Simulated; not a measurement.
Checking a run of the unnamed code on BeO (P6_3mc, 8 atoms in the cell). The aim is a self-consistent single point with DFT, PBE, plane waves, PAW files.

Input as run:

Input for the unnamed code:
```yaml
crystal:
  lattice:
    - [2.714323, 0.000000, 0.000000]
    - [-1.357161, 2.350672, 0.000000]
    - [0.000000, 0.000000, 8.885997]
  atoms:
    - { symbol: Be, position: [0.000000, 0.000000, 0.000000] }
    - { symbol: Be, position: [0.000000, 0.000000, 0.500000] }
    - { symbol: Be, position: [0.666667, 0.333333, 0.750180] }
    - { symbol: Be, position: [0.333333, 0.666667, 0.250180] }
    - { symbol: O, position: [0.000000, 0.000000, 0.812160] }
    - { symbol: O, position: [0.000000, 0.000000, 0.312160] }
    - { symbol: O, position: [0.666667, 0.333333, 0.563290] }
    - { symbol: O, position: [0.333333, 0.666667, 0.063290] }
basis:
  ecutwfc: 60
kpoints:
  mp_grid: { grid: [11, 11, 3] }
hamiltonian:
  xc: pbe
  pseudopotentials: { paw: { folder: ./paw }, kind: paw }
scf:
  occupations: { method: cold, width: 0.1 }
output:
  forces: true
  eigenvalues: true
  stress: true
```

The program printed (abridged):

```
   [... lines left out ...]
WARN basis.ecutwfc = 60 eV is below the records' recommended cutoff, and the density's cutoff is lower with it unless basis.ecutrho_ratio is high enough to …
Pseudopotentials: kind: paw
Pseudopotential: Be, paw, valence charge 2
Pseudopotential: O, paw, valence charge 6
Crystal: 8 atoms, lattice volume = 56.697 Å³
Basis set: ecut = 60 eV, 65 PW (Γ), exchange–correlation on 16×16×48 points (8 copies of the dense FFT grid, shifted against one another)
Bands: 24, of which v1, the nominal top of the filled ones, is band 16 counted from 1 (15 counted from 0)
Symmetry: 12 space group operations
Space group: P63mc (ITA 186), of the structure as read, at distance tolerance 3.8e-5 Å
k-points: 32 of 363 (time reversal used)
Initial density: superposition of atomic densities (chi_scale 0.1, normalization cell, long waves kept (reshape's long-wave potential 0.00 eV rms))
Initial wavefunctions: pseudopotential atomic-orbital guess
Eigensolver: davidson
Functional: x = pbe(κ = 0.804, μ = 0.2195149727645171), c = pbe(β = 0.06672455060314922)
SCF iter   1: F=—  HF=-2423.422264 eV  |F-HF|=—  |Δ(HF+E_count)|=         —  Δρ=7.70e-1  dr2=2.19e2  ethr=3.10e-3  ⟨swp⟩=1.0  Hψ=1910  notcnv=0
all-band conjugate gradients solve this SCF's bands
preconditioner: auto → LDOS
SCF iter   2: F=—  HF=-2281.366452 eV  |F-HF|=—  |Δ(HF+E_count)|=    1.42e2  S|Δr|=    0.00e0  Δρ=7.81e-2  dr2=3.54e0  ethr=3.10e-3  ⟨swp⟩=3.2  Hψ=2228  notcnv=0  defer=108
   [... lines left out ...]
SCF iter   7: F=—  HF=-2279.611735 eV  |F-HF|=—  |Δ(HF+E_count)|=   1.17e-2  S|Δr|=    0.00e0  Δρ=9.33e-5  dr2=6.97e-6  ethr=4.11e-8  ⟨swp⟩=2.1  Hψ=1271  notcnv=0  defer=116
SCF iter   8: F=—  HF=-2279.611733 eV  |F-HF|=—  |Δ(HF+E_count)|=   1.62e-6  S|Δr|=    0.00e0  Δρ=4.57e-5  dr2=1.56e-6  ethr=2.18e-8  ⟨swp⟩=1.7  Hψ=884  notcnv=0  defer=116
SCF iter   9: F=-2279.611733 eV  HF=-2279.611733 eV  |F-HF|=7.88e-9  |Δ(HF+E_count)|=   4.06e-7  S|Δr|=    0.00e0  Δρ=4.70e-6  dr2=1.57e-8  ethr=3.13e-10  ⟨swp⟩=8.7  Hψ=3892  notcnv=0
SCF 1 converged in 9 iterations: F = -2279.611733 eV  dr2 = 1.57e-8
Stability not checked (fill_not_monotonic)
Free energy (F): -2279.611733 eV
Internal energy: -2279.611733 eV  (E = F + TS)
E sigma→0 (E₀):  -2279.611733 eV
Fermi energy:    13.311236 eV
--- Forces (eV/Å), atoms counted from 1 ---
  atom   1  Be    -0.00000000    -0.00000000     0.08212993
  atom   2  Be     0.00000000     0.00000000     0.08212993
  atom   3  Be    -0.00000000    -0.00000000     0.07508149
  atom   4  Be    -0.00000000     0.00000000     0.07508149
   [... lines left out ...]
  atom   8  O     -0.00000000    -0.00000000    -0.08427227
--- Stress (GPa, compression-positive) ---
       63.678061      -0.000000       0.000000
       -0.000000      63.678061      -0.000000
        0.000000      -0.000000      80.538036
  P = ⅓ Tr σ = 69.2981 GPa (692.981 kbar)
  The stress holds the Pulay correction. Without it, at fixed plane waves, as pw.x and ABINIT print it: P = -606.2687 GPa
```

### Question
Is this run sound? If not, what is wrong?

### Answer
The run is not sound. The fault is this: a cutoff meant in Ry typed as a bare number, read as eV. A bare number is read in the key's own unit, and eV, Ry (13.6 eV) and Ha (27.2 eV) lie far apart, so the setting ends up far from the one that was meant. To fix it, convert the value to the unit that the key expects. The run converged in 9 iterations without an error; against the sound input the free energy rises by 46.6 eV/atom, the pressure goes from -2.37 to 69.30 GPa, the largest force goes from 0.218 to 0.084 eV/Å and the gap on the mesh goes from 7.292 to 3.863 eV. At a fixed set of plane waves, without the program's Pulay estimate, the pressure is -606.27 GPa against -2.88 GPa.

An input that runs soundly differs in these lines (not the only fix; some lines may just follow from the change or write a value another way):
```diff
-basis:
-  ecutwfc: 60
```

With that input, the run converged in 7 iterations: free energy E − TS (on the zero of these files) -2652.8020 eV; top of the valence band (on the code's own zero) 5.58 eV; gap on the k-point mesh 7.29 eV; pressure -2.37 GPa; largest force (vector length) 0.218 eV/Å (DFT, PBE, plane waves, PAW files).

On the sound input: the starting cell was generated: these elements placed on a structure prototype, without a prior relaxation; it need not be a known phase or ordering of this composition. Its lattice was rescaled by a random factor within 2.5 % of one. The unnamed code's pressure includes its estimate of the finite-basis (Pulay) stress. Without the estimate this run gives -2.88 GPa.
